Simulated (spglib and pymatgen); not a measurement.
Film: Tb2B4C, Immm (No. 71), a = 3.2830 Å, b = 6.5860 Å, c = 7.6120 Å, α = β = γ = 90.00°.

Substrate: Si, Fd-3m, origin choice 1 (No. 227), a = b = c = 5.4437 Å, α = β = γ = 90.00°; face (111).

Question: Find a small coincidence cell for low-index faces of Tb2B4C on Si (111), and its misfit.

Answer: This is not unique; one that fits is lattice matching after Zur and McGill, cells up to 250 Å², about 3 % in length and 1 % in angle, strain as put on the film; geometry alone, chemistry at the interface ignored.

```csv
film face,film meshes,substrate meshes,area (Å²),side 1 (Å),side 2 (Å),angle (°),strain 1 (%),strain 2 (%)
(100),1,4,51.3,6.67,7.70,90.0,+1.2,+1.1
(010),2,4,51.3,6.67,7.70,90.0,+1.5,+1.1
(001),4,7,89.8,6.67,13.88,76.1,+1.5,+2.2
(110),7,15,192.5,11.55,16.78,83.4,-1.1,-0.8
```

Si: The structure is the DFT-relaxed one (GGA, GGA+U or r2SCAN) of Materials Project entry mp-149.

Coordinates from mp-1025379 of the Materials Project (computed, not measured). Worked out with spglib and pymatgen to 0.01 Å.
